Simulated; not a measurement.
System: CH2BBr2, charge 0, multiplicity 2. It need not be the lowest isomer of its formula. 
Coordinates optimised at B3LYP-D3(BJ)/def2-TZVP:
SMILES: [CH2]B(Br)Br
```xyz
6

B     -0.6592     0.0537    -0.0284
C     -2.1597     0.1758    -0.0930
Br     0.4489     1.6274    -0.0820
Br     0.1716    -1.6779     0.1087
H     -2.6566     1.1356    -0.1704
H     -2.8098    -0.6906    -0.0651
```
Charge 0, spin multiplicity 2.

Basis-set convergence of Hartree-Fock and CCSD correlation energies (hartree) with the program. Correlated levels leave the core frozen unless marked. UHF or UKS for open shells. Spin-orbit coupling is left out. Frozen are the shells of the preceding noble gas and the d and f shells that filled before the atom's block. No relativistic terms.

| basis | functions | E(HF) | E(corr, CCSD) |
|---|---|---|---|
| cc-pVDZ | 92 | -5208.54091 | -0.46207 |
| cc-pVTZ | 174 | [?] | [?] |

Q: Fill in the missing entries.

A: 
- cc-pVTZ, E(HF): -5208.70879
- cc-pVTZ, E(corr, CCSD): -0.60011
